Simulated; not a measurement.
# N on Al(111): change of the work function, part 3 of 4

How does N on the fcc site change the work function of Al(111) as the layer fills?

Plane-wave DFT, PBE, built-in PAW (set soft_1); PAW set soft_1.

So far, work function, upper face (eV): step 2 (the clean slab) 4.02; step 3 (37 atoms, coverage 0.111 ML, cell 3x3) 4.18.

### 4. The covered slab, k-mesh 6×6×1, coverage 0.25 ML

System of this step: Al16N (N/Al(111)). The cell holds 17 atoms: 16 Al and 1 N. Its edges and angles: a = 5.728 Å, b = 5.728 Å, c = 26.042 Å, α = 90.0°, β = 90.0°, γ = 60.0°. Vacuum lies along c.

Another coverage, to see how the dipoles act on each other as their distance changes.

File input.yaml:

```yaml
crystal:
  lattice:
    - [5.7275649276, 0.0, 0.0]
    - [2.8637824638, 4.9602167292, 0.0]
    - [0.0, 0.0, 26.0415411386]
  atoms:
    - { symbol: Al, position: [0.0, 0.0, 0.3456016659] }
    - { symbol: Al, position: [0.1666666667, 0.1666666667, 0.4353916126] }
    - { symbol: Al, position: [0.3333333333, 0.3333333333, 0.5231439408] }
    - { symbol: Al, position: [0.0, 0.0, 0.6127354293] }
    - { symbol: Al, position: [0.0, 0.5, 0.3456016659] }
    - { symbol: Al, position: [0.1666666667, 0.6666666667, 0.4353916126] }
    - { symbol: Al, position: [0.3333333333, 0.8333333333, 0.5231439408] }
    - { symbol: Al, position: [0.0, 0.5, 0.6127354293] }
    - { symbol: Al, position: [0.5, 0.0, 0.3456016659] }
    - { symbol: Al, position: [0.6666666667, 0.1666666667, 0.4353916126] }
    - { symbol: Al, position: [0.8333333333, 0.3333333333, 0.5231439408] }
    - { symbol: Al, position: [0.5, 0.0, 0.6127354293] }
    - { symbol: Al, position: [0.5, 0.5, 0.3456016659] }
    - { symbol: Al, position: [0.6666666667, 0.6666666667, 0.4353916126] }
    - { symbol: Al, position: [0.8333333333, 0.8333333333, 0.5231439408] }
    - { symbol: Al, position: [0.5, 0.5, 0.6127354293] }
    - { symbol: "N", position: [0.1666666667, 0.1666666667, 0.6543983341] }
kpoints:
  mp_grid: { grid: [6, 6, 1] }
hamiltonian:
  xc: pbe
  pseudopotentials: { kind: paw, paw: { folder: soft_1 } }
scf:
  occupations: { method: fermi_dirac, width: 0.1 }
  convergence: { dr2_threshold: 1.0e-08 }
efield:
  axis: 3
  dipole_correction: true
  ramp_position: 0.97
  ramp_width: 0.06
relax:
  f_tol: 0.02
  max_steps: 60
  constraints: [{ sites: [0, 1, 4, 5, 8, 9, 12, 13] }]
output:
  dos: { projected: true, e_range: [-8, 4] }
  write_potential: true
  write_density: true
  volumetric_format: npy
  elf: true
```

Command:

```bash
> dft run input.yaml --threads 2 --pin off --max-ram 4096MiB --backend cpu --events-out ev --progress --plain --runs-dir out
```

Numbers of over 12 decimals in the logs are rounded to 6 here.

The program printed:

```text
[...]
Crystal: 17 atoms, lattice volume = 739.839 Å³
Basis set: ecut = 420 eV, 14571 PW (Γ), exchange–correlation on 80×80×360 points (8 copies of the dense FFT grid, shifted against one another)
Bands: 44, of which v1, the nominal top of the filled ones, is band 27 counted from 1 (26 counted from 0)
Symmetry: 6 space group operations
[...]
k-points: 7 of 36 (time reversal used)
[...]
SCF iter   1: F=—  HF=-8986.841004 eV  |F-HF|=—  |Δ(HF+E_count)|=         —  Δρ=3.67e-2  dr2=2.93e1  ethr=3.10e-3  p=-0.000 e·Å  D=-4.46e-9 V/Å  ΔV_dip=0.00 eV  dr2_dipole=4.75e0  V_vac-E_F(+/−)=6.71/6.71 eV  ⟨swp⟩=10.0  Hψ=1993  notcnv=0  defer=3
[...]
SCF iter  10: F=-8981.894721 eV  HF=-8981.894720 eV  |F-HF|=2.47e-8  |Δ(HF+E_count)|=   8.26e-8  Δρ=5.61e-7  dr2=5.95e-9  ethr=1.89e-11  p=-0.179 e·Å  D=-4.39e-2 V/Å  ΔV_dip=1.14 eV  dr2_dipole=8.11e-10  V_vac-E_F(+/−)=5.00/3.86 eV  ⟨swp⟩=33.0  Hψ=2849  notcnv=0
SCF 1 converged in 10 iterations: F = -8981.894721 eV  dr2 = 5.95e-9
[...]
relax step   1: F+E_penalty+E_count = -8981.89472051 eV  Δ(F+E_penalty+E_count) = +0.000e0 eV  max|allowed force component| = 2.640e0 eV/Å  Δτ_max = 0.0000 Å  (10 SCF iters, accepted)
[...]
SCF iter   1: F=—  HF=-8982.259762 eV  |F-HF|=—  |Δ(HF+E_count)|=         —  Δρ=3.57e-3  dr2=1.40e-1  ethr=2.29e-4  p=-0.179 e·Å  D=-4.39e-2 V/Å  ΔV_dip=1.14 eV  dr2_dipole=1.11e-3  V_vac-E_F(+/−)=5.02/3.88 eV  ⟨swp⟩=2.1  Hψ=1377  notcnv=0  defer=15
[...]
eigensolver tolerance schedule calibrated: the retry pair's looser diagonalisation under-reported the residual by θ = 0.13 (0.12/decade); ethr = c·dr2/N_el runs at the constant in force after the calibration composes with the one it found (an armed cap, an earlier calibration), c = 7.4e-2
[...]
SCF iter   2: F=—  HF=-8982.230193 eV  |F-HF|=—  |Δ(HF+E_count)|=   2.96e-2  Δρ=1.81e-3  dr2=3.02e-2  ethr=1.94e-4  p=-0.137 e·Å  D=-3.35e-2 V/Å  ΔV_dip=0.87 eV  dr2_dipole=2.80e-4  V_vac-E_F(+/−)=4.73/3.86 eV  ⟨swp⟩=2.7  Hψ=590  notcnv=0  defer=15
[...]
SCF iter   8: F=-8982.223754 eV  HF=-8982.223754 eV  |F-HF|=8.80e-9  |Δ(HF+E_count)|=   4.13e-8  Δρ=2.50e-7  dr2=5.65e-10  ethr=1.39e-11  p=-0.151 e·Å  D=-3.69e-2 V/Å  ΔV_dip=0.96 eV  dr2_dipole=1.42e-11  V_vac-E_F(+/−)=4.82/3.86 eV  ⟨swp⟩=20.1  Hψ=2187  notcnv=0
SCF 2 converged in 8 iterations: F = -8982.223754 eV  dr2 = 5.65e-10
[...]
relax step   2: F+E_penalty+E_count = -8982.22375423 eV  Δ(F+E_penalty+E_count) = -3.290e-1 eV  max|allowed force component| = 1.732e0 eV/Å  Δτ_max = 0.1943 Å  (8 SCF iters, accepted)
SCF iter   1: F=—  HF=-8982.513281 eV  |F-HF|=—  |Δ(HF+E_count)|=         —  Δρ=7.04e-3  dr2=4.92e-1  ethr=1.64e-3  p=-0.151 e·Å  D=-3.69e-2 V/Å  ΔV_dip=0.96 eV  dr2_dipole=2.25e-2  V_vac-E_F(+/−)=4.81/3.85 eV  ⟨swp⟩=4.3  Hψ=888  notcnv=0  defer=16
[...]
SCF iter   8: F=-8982.380833 eV  HF=-8982.380833 eV  |F-HF|=8.02e-9  |Δ(HF+E_count)|=   7.65e-8  Δρ=3.06e-7  dr2=8.39e-10  ethr=1.89e-11  p=-0.081 e·Å  D=-1.99e-2 V/Å  ΔV_dip=0.52 eV  dr2_dipole=1.01e-14  V_vac-E_F(+/−)=4.39/3.87 eV  ⟨swp⟩=22.6  Hψ=2344  notcnv=0
SCF 3 converged in 8 iterations: F = -8982.380833 eV  dr2 = 8.39e-10
[...]
relax step   3: F+E_penalty+E_count = -8982.38083281 eV  Δ(F+E_penalty+E_count) = -1.571e-1 eV  max|allowed force component| = 6.489e-1 eV/Å  Δτ_max = 0.1389 Å  (8 SCF iters, accepted)
[...]
relax step   4: F+E_penalty+E_count = -8982.41159854 eV  Δ(F+E_penalty+E_count) = -3.077e-2 eV  max|allowed force component| = 3.038e-2 eV/Å  Δτ_max = 0.0311 Å  (7 SCF iters, accepted)
SCF iter   1: F=—  HF=-8982.412211 eV  |F-HF|=—  |Δ(HF+E_count)|=         —  Δρ=2.01e-4  dr2=1.09e-3  ethr=1.51e-4  p=-0.088 e·Å  D=-2.15e-2 V/Å  ΔV_dip=0.56 eV  dr2_dipole=6.56e-5  V_vac-E_F(+/−)=4.44/3.88 eV  ⟨swp⟩=2.6  Hψ=665  notcnv=0  defer=16
[...]
SCF iter   6: F=-8982.412023 eV  HF=-8982.412023 eV  |F-HF|=9.56e-9  |Δ(HF+E_count)|=   5.90e-8  Δρ=4.00e-7  dr2=1.75e-9  ethr=1.89e-11  p=-0.085 e·Å  D=-2.07e-2 V/Å  ΔV_dip=0.54 eV  dr2_dipole=5.15e-11  V_vac-E_F(+/−)=4.42/3.88 eV  ⟨swp⟩=15.0  Hψ=2174  notcnv=0
SCF 5 converged in 6 iterations: F = -8982.412023 eV  dr2 = 1.75e-9
relax step   5: F+E_penalty+E_count = -8982.41202254 eV  Δ(F+E_penalty+E_count) = -4.240e-4 eV  max|allowed force component| = 7.565e-3 eV/Å  Δτ_max = 0.0130 Å  (6 SCF iters, accepted)
[...]
SCF converged after 6 iterations
Free energy (F): -8982.412023 eV
[...]
Internal energy: -8982.179315 eV  (E = F + TS)
E sigma→0 (E₀):  -8982.295669 eV
Entropy (-TS):   -0.232708 eV (-13.689 meV/atom)
Fermi energy:    0.309401 eV
Dipole field:    D = -0.020689 V/Å  (p = -0.084587 e·Å, saw-weighted, corrected)
Work function:   Φ+ = 4.4223 eV   Φ− = 3.8835 eV
[...]
--- Forces (eV/Å), atoms counted from 1 ---
  atom   1  Al    -0.00100082    -0.00057783     0.07812649
  atom   2  Al    -0.00000000    -0.00000000    -0.21609351
  atom   3  Al     0.00045061     0.00026016     0.00314913
  atom   4  Al     0.00263703     0.00152249    -0.00560523
  atom   5  Al     0.00000000     0.00115565     0.07812649
  atom   6  Al     0.01038260    -0.00599440    -0.03038178
  atom   7  Al    -0.00000000    -0.00052032     0.00314913
  atom   8  Al     0.00000000    -0.00304498    -0.00560523
  atom   9  Al     0.00100082    -0.00057783     0.07812649
  atom  10  Al     0.00000000     0.01198880    -0.03038178
  atom  11  Al    -0.00045061     0.00026016     0.00314913
  atom  12  Al    -0.00263703     0.00152249    -0.00560523
  atom  13  Al     0.00000000    -0.00000000     0.06267493
  atom  14  Al    -0.01038260    -0.00599440    -0.03038178
  atom  15  Al    -0.00000000    -0.00000000     0.00601305
  atom  16  Al     0.00000000    -0.00000000     0.00394400
  atom  17  N      0.00000000     0.00000000     0.00756523
  max |Σ_I F_I| component: 3.05e-5 eV/Å
--- Band table (eV; the first three rows and the last of 7) ---
  k-point 0: bands = [... 23 lower, -1.8405, -1.0175, -1.0175, -0.3416, 0.1412, 0.3415, 0.3415, 0.5340, ... 13 higher]
  k-point 1: bands = [... 23 lower, -1.3074, -0.8172, -0.8089, -0.3532, 0.3273, 0.4539, 0.5230, 0.9315, ... 13 higher]
  k-point 2: bands = [... 23 lower, -0.5710, -0.2598, -0.1053, 0.4541, 0.7566, 0.8374, 0.9479, 1.4399, ... 13 higher]
  k-point 6: bands = [... 23 lower, -0.8001, -0.4994, 0.1012, 0.9914, 1.4665, 1.5007, 1.7283, 2.1214, ... 13 higher]
--- Relaxed structure (5 steps of the walk, 5 accepted, 0 SCFs on fresh bases) ---
  F+E_penalty+E_count = -8982.41202254 eV   max|allowed force component| = 7.565e-3 eV/Å
  atoms:
    - { symbol: Al, position: [-1.7959490104491815e-17, -1.7959490104491818e-17, 0.345602] }
    - { symbol: Al, position: [0.166667, 0.166667, 0.435392] }
    - { symbol: Al, position: [0.330896, 0.330896, 0.522061] }
    - { symbol: Al, position: [-0.0056983, -0.0056983, 0.617197] }
    - { symbol: Al, position: [0.0, 0.500000, 0.345602] }
    - { symbol: Al, position: [0.166667, 0.666667, 0.435392] }
    - { symbol: Al, position: [0.330896, 0.838208, 0.522061] }
    - { symbol: Al, position: [-0.0056983, 0.511397, 0.617197] }
    - { symbol: Al, position: [0.500000, -1.7959490104491818e-17, 0.345602] }
    - { symbol: Al, position: [0.666667, 0.166667, 0.435392] }
    - { symbol: Al, position: [0.838208, 0.330896, 0.522061] }
    - { symbol: Al, position: [0.511397, -0.0056983, 0.617197] }
    - { symbol: Al, position: [0.500000, 0.500000, 0.345602] }
    - { symbol: Al, position: [0.666667, 0.666667, 0.435392] }
    - { symbol: Al, position: [0.833333, 0.833333, 0.523518] }
    - { symbol: Al, position: [0.500000, 0.500000, 0.605257] }
    - { symbol: N, position: [0.166667, 0.166667, 0.643751] }
```

Wall time 59 s (2 threads of Arm Neoverse V1, shared host); peak memory 0.8 GiB; 1.9 min of CPU time.

Relaxation path:

```
step  energy less that of the first step (eV)  largest force component (eV/Å)
   1                                   0.0000                          2.6403
   2                                  -0.3290                          1.7316
   3                                  -0.4861                          0.6489
   4                                  -0.5169                          0.0304
   5                                  -0.5173                          0.0076
```

Forces are held to the 6 operations that the run works with; a distortion that breaks them can't arise in this run.

The atoms that moved most (Å):

```
atom      dx      dy      dz  length
 N17   0.000   0.000  -0.277   0.277
Al16   0.000   0.000  -0.195   0.195
 Al8   0.000   0.057   0.116   0.129
 Al4  -0.049  -0.028   0.116   0.129
Al12   0.049  -0.028   0.116   0.129
 Al3  -0.021  -0.012  -0.028   0.037
Al11   0.021  -0.012  -0.028   0.037
 Al7   0.000   0.024  -0.028   0.037
```

Final coordinates:

```xyz
17
Lattice="5.7276 0.0000 0.0000 2.8638 4.9602 0.0000 0.0000 0.0000 26.0415" Properties=species:S:1:pos:R:3
Al    0.0000    0.0000    9.0000
Al    1.4319    0.8267   11.3383
Al    2.8428    1.6413   13.5953
Al   -0.0490   -0.0283   16.0728
Al    1.4319    2.4801    9.0000
Al    2.8638    3.3068   11.3383
Al    4.2957    4.1577   13.5953
Al    1.4319    2.5366   16.0728
Al    2.8638    0.0000    9.0000
Al    4.2957    0.8267   11.3383
Al    5.7485    1.6413   13.5953
Al    2.9127   -0.0283   16.0728
Al    4.2957    2.4801    9.0000
Al    5.7276    3.3068   11.3383
Al    7.1595    4.1335   13.6332
Al    4.2957    2.4801   15.7618
N     1.4319    0.8267   16.7643
```

This step gave:

```
energy at zero smearing        : -8982.2957 eV
work function, upper face      : 4.422 eV
work function, lower face      : 3.884 eV
dipole along the normal        : -0.08459 e·Å
step between the vacuum levels : 0.5388 eV
```

The density of states has structure finer than the step of the table below, so its rows give means over 0.25 eV, whole bins alone (the curve runs from -8 to 1.98 eV). Peaks (eV: height): -6.530: 15.1, -5.440: 17.8, -4.630: 25.1, -2.830: 17.6, -0.660: 17.9, -0.090: 23.4, 1.110: 20.5.

The density of states by energy, zero at the Fermi level; means over each step:

```
energy (eV)  density of states (states/eV a cell)
      -7.75                                  6.27
      -7.50                                  4.02
      -7.25                                  2.99
      -7.00                                  3.65
      -6.75                                  2.68
      -6.50                                  6.38
      -6.25                                  4.17
      -6.00                                  5.08
      -5.75                                  4.30
      -5.50                                  7.11
      -5.25                                  4.59
      -5.00                                  3.62
      -4.75                                  7.79
      -4.50                                  6.09
      -4.25                                  5.33
      -4.00                                  7.33
      -3.75                                  5.16
      -3.50                                  5.40
      -3.25                                  7.06
      -3.00                                  5.35
      -2.75                                  8.75
      -2.50                                  5.53
      -2.25                                  7.59
      -2.00                                  6.38
      -1.75                                  7.13
      -1.50                                  5.37
      -1.25                                  7.27
      -1.00                                  8.15
      -0.75                                  7.29
      -0.50                                  6.23
      -0.25                                  4.42
       0.00                                  7.31
       0.25                                  7.77
       0.50                                  6.37
       0.75                                  8.98
       1.00                                  7.83
       1.25                                  9.18
       1.50                                  8.44
       1.75                                  5.73
```

Projected DOS per atom over height of the atomic layer and energy from the Fermi level. Layers: Al4 Al4 Al4 Al4 N from below.

Values in states/eV, 22 rows by 5 columns, each cell a mean:
```
0.35 0.38 0.31 0.30 0.12
0.61 0.49 0.58 0.43 0.21
0.53 0.40 0.41 0.41 0.25
0.49 0.37 0.36 0.35 0.25
0.44 0.32 0.33 0.29 0.17
0.38 0.33 0.30 0.29 0.15
0.52 0.46 0.47 0.37 0.34
0.39 0.30 0.38 0.29 0.47
0.41 0.32 0.39 0.41 1.04
0.41 0.36 0.36 0.38 0.85
0.45 0.48 0.41 0.32 0.77
0.35 0.27 0.33 0.32 1.08
0.32 0.29 0.23 0.23 0.73
0.36 0.36 0.33 0.32 1.08
0.39 0.37 0.39 0.27 0.84
0.22 0.23 0.25 0.25 0.49
0.34 0.27 0.26 0.37 1.08
0.25 0.26 0.28 0.25 0.41
0.28 0.32 0.34 0.29 0.33
0.18 0.20 0.20 0.17 0.13
0.19 0.23 0.21 0.16 0.10
0.24 0.31 0.33 0.25 0.12
```
Columns: height of the atomic layer (Å) from 9 to 16.8 (not evenly spaced); rows upwards: energy from the Fermi level (eV) from -7.96 to 1.95.

Electrostatic potential energy in the ca plane at fractional y = 0.167, with atoms of Al and N within 0.2 Å of it. With pseudopotentials it is smooth inside the atoms' cores, unlike the true potential.

Ten even steps from '0' (-16 eV) to '9' (5 eV), each cell a mean:
```
41136777667762014676313689999999999999999999
41136776667763014776312578999999999999999999
64457752125775446777544688999999999999999999
77777611411677677888767789999999999999999999
88887505960578778888888889999999999999999999
87777504840577778888777889999999999999999999
65567631113676567887655788999999999999999999
52246765456764225776423578999999999999999999
41136777677762014675312579999999999999999999
52246765456763125776434689999999999999999999
76567630003676556787763248999999999999999999
87777504840577778888850005999999999999999999
88787505960578778888830004999999999999999999
77677611411677667888760017999999999999999999
64457752125765346777655579999999999999999999
```
Columns run along c (16.0 Å, from fractional 0.32 to 0.94 of the cell; values clipped at the 3rd and 97th percentile), rows up along a (5.7 Å). Atoms in or near the plane, at fractional coordinates: Al at (0.44, 0.17), Al at (0.44, 0.67), N at (0.64, 0.17).

Valence density in the ca plane at fractional y = 0.167, with atoms of Al and N within 0.2 Å of it. It is the smooth field of the valence electrons, not physical close to the nuclei.

Values in e/Å³, 8 rows by 16 columns, each cell a mean:
```
0.2 0.2 0.2 0.2 0.2 0.2 0.2 0.2 0.2 0.0 0.0 0.0 0.0 0.0 0.0 0.0
0.2 0.2 0.2 0.2 0.2 0.2 0.2 0.2 0.1 0.0 0.0 0.0 0.0 0.0 0.0 0.0
0.2 0.2 0.1 0.1 0.2 0.2 0.1 0.2 0.1 0.0 0.0 0.0 0.0 0.0 0.0 0.0
0.2 0.2 0.2 0.2 0.2 0.2 0.2 0.2 0.1 0.0 0.0 0.0 0.0 0.0 0.0 0.0
0.2 0.2 0.2 0.2 0.2 0.2 0.2 0.2 0.2 0.0 0.0 0.0 0.0 0.0 0.0 0.0
0.2 0.2 0.2 0.2 0.2 0.2 0.1 0.3 1.1 0.2 0.0 0.0 0.0 0.0 0.0 0.0
0.2 0.2 0.1 0.1 0.2 0.2 0.1 0.5 3.0 0.6 0.0 0.0 0.0 0.0 0.0 0.0
0.2 0.2 0.2 0.2 0.2 0.2 0.1 0.3 1.2 0.3 0.0 0.0 0.0 0.0 0.0 0.0
```
Columns run along c (16.0 Å, from fractional 0.32 to 0.94 of the cell), rows up along a (5.7 Å). Atoms in or near the plane, at fractional coordinates: Al at (0.44, 0.17), Al at (0.44, 0.67), N at (0.64, 0.17).

ELF in the ca plane at fractional y = 0.167, with atoms of Al and N within 0.2 Å of it. It is the smooth field of the valence electrons, not physical close to the nuclei.

Ten even steps from '0' (0.00) to '9' (0.83), each cell a mean:
```
98665566766655567654335654210000000000000000
98665566766665567766543331100000000000000000
88766676567766666556777532000000000000000000
77766762126777654335799853100000000000000000
66666741414877653224799864100000000000000000
67666751115877653234799863100000000000000000
88766764346777765445788742100000000000000000
98766666666666667666665431000000000000000000
98655566766555567765433442100000000000000000
98766666666666677643357876421000000000000000
88766764346777776422489999742100000000000000
67666751115777775212588589853100000000000000
66666741414777764212586279863100000000000000
77766762125777775322589899852100000000000000
88766676567667776533469998531000000000000000
```
Columns run along c (16.0 Å, from fractional 0.32 to 0.94 of the cell), rows up along a (5.7 Å). Atoms in or near the plane, at fractional coordinates: Al at (0.44, 0.17), Al at (0.44, 0.67), N at (0.64, 0.17).

The relaxation took 5 steps and lowered the energy by 0.52 eV; the largest force on the free atoms ends at 0.0076 eV/Å.

By hand: a sheet of dipoles makes a step −p/(ε₀A) in the electron's potential. With e/ε₀ = 180.95 V·Å, p = -0.08459 e·Å and A = 28.41 Å², that is −180.95 × (-0.08459) / 28.41 = +0.539 eV, and the two vacuum levels of the run differ by +0.539 eV.

The covered face has 4.42 eV, +0.40 eV against the clean one; the bare back face has moved by -0.13 eV, a measure of how thin the slab is.

[end of part 3 of 4]

[Logs are printed without paths, hosts, clocks, repeated set-up lines and the standing remarks that a program may print on its own settings, such as how far it seeks lower states.]

[Hosts, paths, dates, database ids (printed as entryN), source tags and the programs' standing remarks are cut or masked in the printed files.]

[Maps of the electrostatic potential energy from the program leave out the sawtooth potential of an applied field or a dipole correction, so their vacuum need not be flat; planar profiles and work functions include it.]

[The density of states shown here was stored with 400 of the rows of the run's finer table, so its peaks can read low, often by over a quarter, or be missed, and its means over a window can be off by a tenth or more.]
